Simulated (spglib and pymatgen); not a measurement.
```
CELL_PARAMETERS angstrom
     -2.16676    10.30630     3.77399
      2.16676   -10.30630     3.77399
      2.16676    10.30630    -3.77399
ATOMIC_POSITIONS crystal
  Tm 0.03310 0.53310 0.50000
  Tm 0.36760 0.53460 0.83300
  Tm 0.70160 0.53460 0.16700
  Tm 0.45090 0.45090 0.00000
  Tm 0.12540 0.45860 0.66680
  Tm 0.79180 0.45860 0.33320
  Ge 0.06150 0.15420 0.90730
  Ge 0.24690 0.15420 0.09270
  Ge 0.57680 0.83990 0.73690
  Ge 0.10300 0.83990 0.26310
  Ge 0.71720 0.15200 0.56520
  Ge 0.58680 0.15200 0.43480
  Pd 0.74960 0.82220 0.92740
  Pd 0.89480 0.82220 0.07260
  Pd 0.93620 0.16820 0.76800
  Pd 0.40020 0.16820 0.23200
  Pd 0.43200 0.82690 0.60510
  Pd 0.22180 0.82690 0.39490
```

Problem. Compute the reciprocal basis b1, b2, b3 (a_i·b_j = 2π δ_ij).

Solution. rows in 1/Å:
```
0.0000  0.3048  0.8324
1.4499  0.0000  0.8324
1.4499  0.3048  0.0000
```

Zone volume 0.7358 Å⁻³.

Problem. How many irreducible k-points remain of a Γ-centred 6×6×6 mesh, with time reversal?

Solution. 46 of 216.

The structure is the DFT-relaxed one (GGA, GGA+U or r2SCAN) of Materials Project entry mp-980202. Analysis: spglib and pymatgen, 0.01 Å.
